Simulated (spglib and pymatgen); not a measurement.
Na2FeNi2(PO4)3: one structure

This cell was written in a non-standard basis with a shifted origin.

```yaml
crystal:
  lattice:
    - [-9.03672, 0.00000, -5.95508]
    - [2.65312, 0.00000, -5.95508]
    - [-5.84492, -6.29976, 0.00000]
  atoms:
    - { symbol: Fe, position: [0.34108, 0.73419, 0.57461] }
    - { symbol: Fe, position: [0.87288, 0.70239, 0.51101] }
    - { symbol: Na, position: [0.10698, 0.71829, 0.04281] }
    - { symbol: Na, position: [0.10698, 0.21829, 0.04281] }
    - { symbol: Na, position: [0.59148, 0.98379, 0.07381] }
    - { symbol: Na, position: [0.62248, 0.45279, 0.01181] }
    - { symbol: Ni, position: [0.23058, 0.97019, 0.36441] }
    - { symbol: Ni, position: [0.66178, 0.28799, 0.36441] }
    - { symbol: Ni, position: [0.98338, 0.46639, 0.72121] }
    - { symbol: Ni, position: [0.55218, 0.14859, 0.72121] }
    - { symbol: O, position: [0.41988, 0.37069, 0.48781] }
    - { symbol: O, position: [0.77768, 0.65569, 0.04721] }
    - { symbol: O, position: [0.00688, 0.13159, 0.68521] }
    - { symbol: O, position: [0.34068, 0.24159, 0.78441] }
    - { symbol: O, position: [0.20708, 0.30499, 0.40041] }
    - { symbol: O, position: [0.59418, 0.61959, 0.37841] }
    - { symbol: O, position: [0.92978, 0.78399, 0.70721] }
    - { symbol: O, position: [0.09138, 0.90149, 0.82281] }
    - { symbol: O, position: [0.64928, 0.98919, 0.40041] }
    - { symbol: O, position: [0.28418, 0.65259, 0.37841] }
    - { symbol: O, position: [0.86488, 0.42569, 0.59781] }
    - { symbol: O, position: [0.34258, 0.81509, 0.82281] }
    - { symbol: O, position: [0.79408, 0.06589, 0.59781] }
    - { symbol: O, position: [0.61978, 0.81699, 0.70721] }
    - { symbol: O, position: [0.13168, 0.43659, 0.78441] }
    - { symbol: O, position: [0.43188, 0.28529, 0.04721] }
    - { symbol: O, position: [0.43628, 0.78089, 0.03841] }
    - { symbol: O, position: [0.34908, 0.01089, 0.48781] }
    - { symbol: O, position: [0.12258, 0.53509, 0.26281] }
    - { symbol: O, position: [0.78208, 0.15129, 0.03841] }
    - { symbol: O, position: [0.08228, 0.99999, 0.30121] }
    - { symbol: O, position: [0.87328, 0.19499, 0.30121] }
    - { symbol: O, position: [0.56468, 0.44739, 0.68521] }
    - { symbol: O, position: [0.87138, 0.62149, 0.26281] }
    - { symbol: P, position: [0.26188, 0.43959, 0.26801] }
    - { symbol: P, position: [0.95208, 0.99699, 0.81761] }
    - { symbol: P, position: [0.31108, 0.26419, 0.63461] }
    - { symbol: P, position: [0.90288, 0.17239, 0.45101] }
    - { symbol: P, position: [0.72688, 0.72219, 0.26801] }
    - { symbol: P, position: [0.48708, 0.71439, 0.81761] }
```

Question: Determine the space group and list the independent atoms.

Answer: Monoclinic, point group 2/m, Pearson symbol mS80; the primitive cell holds 40 atoms. Sites, in one of the equivalent choices of origin:

Space group C2/c (No. 15); a = 11.690 Å, b = 12.600 Å, c = 6.519 Å, α = 90.00°, β = 114.01°, γ = 90.00°

```tsv
atom	site	symmetry	x	y	z
Na	4a	-1	0.0000	0.0000	0.0000
Na	4e	2	0.0000	0.5155	0.2500
Fe	4e	2	0.0000	0.2341	0.2500
Ni	8f	1	0.2156	0.3392	0.1245
P	4e	2	0.0000	0.2041	0.7500
P	8f	1	0.2675	0.1126	0.3762
O	8f	1	0.4646	0.2225	0.0347
O	8f	1	0.3271	0.0022	0.3919
O	8f	1	0.2789	0.1788	0.1868
O	8f	1	0.1550	0.3322	0.3885
O	8f	1	0.1045	0.1292	0.7570
O	8f	1	0.1256	0.1100	0.3324
```

The structure is the DFT-relaxed one (GGA, GGA+U or r2SCAN) of Materials Project entry mp-1197871. Worked out with spglib and pymatgen to 0.01 Å.
